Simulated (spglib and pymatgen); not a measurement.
Space group Pn-3m, origin choice 1 (No. 224); a = b = c = 6.6844 Å, α = β = γ = 90.00°

| atom | site | symmetry | x | y | z |
|---|---|---|---|---|---|
| Si | 2a | -43m | 0.0000 | 0.0000 | 0.0000 |
| C | 4c | .-3m | 0.7500 | 0.7500 | 0.7500 |
| N | 8e | .3m | 0.6455 | 0.6455 | 0.6455 |

Expand the sites to the full conventional cell.

14 atoms, in fractional coordinates:

| atom | x | y | z |
|---|---|---|---|
| Si | 0.0000 | 0.0000 | 0.0000 |
| Si | 0.5000 | 0.5000 | 0.5000 |
| C | 0.2500 | 0.2500 | 0.7500 |
| C | 0.2500 | 0.7500 | 0.2500 |
| C | 0.7500 | 0.2500 | 0.2500 |
| C | 0.7500 | 0.7500 | 0.7500 |
| N | 0.1455 | 0.1455 | 0.8545 |
| N | 0.1455 | 0.8545 | 0.1455 |
| N | 0.3545 | 0.3545 | 0.6455 |
| N | 0.3545 | 0.6455 | 0.3545 |
| N | 0.6455 | 0.3545 | 0.3545 |
| N | 0.6455 | 0.6455 | 0.6455 |
| N | 0.8545 | 0.1455 | 0.1455 |
| N | 0.8545 | 0.8545 | 0.8545 |

Structure: Materials Project mp-30160, relaxed with DFT. By spglib and pymatgen, symprec 0.01 Å.
